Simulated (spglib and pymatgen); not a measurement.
NdSbIr in Pnma

```cif
data_Ir4Nd4Sb4
_chemical_formula_sum 'Nd4 Sb4 Ir4'
_space_group_name_H-M_alt 'Pnma'
_space_group_IT_number 62
_space_group_name_Hall '-P 2ac 2n'
_cell_length_a 7.41258
_cell_length_b 4.58046
_cell_length_c 7.95638
_cell_angle_alpha 90.000
_cell_angle_beta 90.000
_cell_angle_gamma 90.000
loop_
_atom_site_label
_atom_site_type_symbol
_atom_site_symmetry_multiplicity
_atom_site_Wyckoff_symbol
_atom_site_fract_x
_atom_site_fract_y
_atom_site_fract_z
_atom_site_occupancy
Nd1 Nd 4 c 0.01515 0.25000 0.69201 1
Sb1 Sb 4 c 0.17584 0.25000 0.08676 1
Ir1 Ir 4 c 0.29845 0.25000 0.40952 1
```

Task: What layers does a cut along (100) meet, and what is the surface unit cell?

Result: Surface mesh 4.580 Å × 7.956 Å, angle 90.0°, area 36.44 Å². The stacking repeats (up to a lateral shift) every 7.413 Å. Layers (atoms within 0.1 Å grouped), per mesh:

```json
[
 {"layer": "1", "height (Å)": "0.00", "atoms": "Sb", "gap to next (Å)": "0.19"},
 {"layer": "2", "height (Å)": "0.19", "atoms": "Ir", "gap to next (Å)": "0.72"},
 {"layer": "3", "height (Å)": "0.91", "atoms": "Ir", "gap to next (Å)": "0.19"},
 {"layer": "4", "height (Å)": "1.10", "atoms": "Sb", "gap to next (Å)": "1.19"},
 {"layer": "5", "height (Å)": "2.29", "atoms": "Nd", "gap to next (Å)": "0.22"},
 {"layer": "6", "height (Å)": "2.52", "atoms": "Nd", "gap to next (Å)": "1.19"},
 {"layer": "7", "height (Å)": "3.71", "atoms": "Sb", "gap to next (Å)": "0.19"},
 {"layer": "8", "height (Å)": "3.90", "atoms": "Ir", "gap to next (Å)": "0.72"},
 {"layer": "9", "height (Å)": "4.62", "atoms": "Ir", "gap to next (Å)": "0.19"},
 {"layer": "10", "height (Å)": "4.81", "atoms": "Sb", "gap to next (Å)": "1.19"},
 {"layer": "11", "height (Å)": "6.00", "atoms": "Nd", "gap to next (Å)": "0.22"},
 {"layer": "12", "height (Å)": "6.22", "atoms": "Nd", "gap to next (Å)": "1.19"}
]
```

The structure is the DFT-relaxed one (GGA, GGA+U or r2SCAN) of Materials Project entry mp-1209911. (spglib and pymatgen; tolerance 0.01 Å.)
